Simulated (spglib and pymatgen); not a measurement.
```cif
data_I10La4
_chemical_formula_sum 'La4 I10'
_space_group_name_H-M_alt 'P21/m'
_space_group_IT_number 11
_space_group_name_Hall '-P 2yb'
_cell_length_a 8.95369
_cell_length_b 4.45795
_cell_length_c 14.85059
_cell_angle_alpha 90.000
_cell_angle_beta 91.586
_cell_angle_gamma 90.000
loop_
_atom_site_label
_atom_site_type_symbol
_atom_site_symmetry_multiplicity
_atom_site_Wyckoff_symbol
_atom_site_fract_x
_atom_site_fract_y
_atom_site_fract_z
_atom_site_occupancy
La1 La 2 e 0.09319 0.75000 0.15635 1
La2 La 2 e 0.41742 0.25000 0.34217 1
I1 I 2 e 0.34992 0.25000 0.72201 1
I2 I 2 e 0.85688 0.25000 0.07190 1
I3 I 2 e 0.68927 0.25000 0.51130 1
I4 I 2 e 0.05109 0.25000 0.31566 1
I5 I 2 e 0.35272 0.25000 0.12195 1
```

### Question
Decompose the zone-centre vibrations into irreducible representations and say which are IR or Raman active.

### Answer
Point group 2/m, 14 atoms in the primitive cell, 42 modes. Γ = 14Ag + 7Bg + 7Au + 14Bu. Acoustic: Au + 2Bu. IR active: 6Au + 12Bu. Raman active: 14Ag + 7Bg. Silent: none. (Labels as in phonopy's character tables, standard setting.)

The structure is the DFT-relaxed one (GGA, GGA+U or r2SCAN) of Materials Project entry mp-30282. (spglib and pymatgen; tolerance 0.01 Å.)
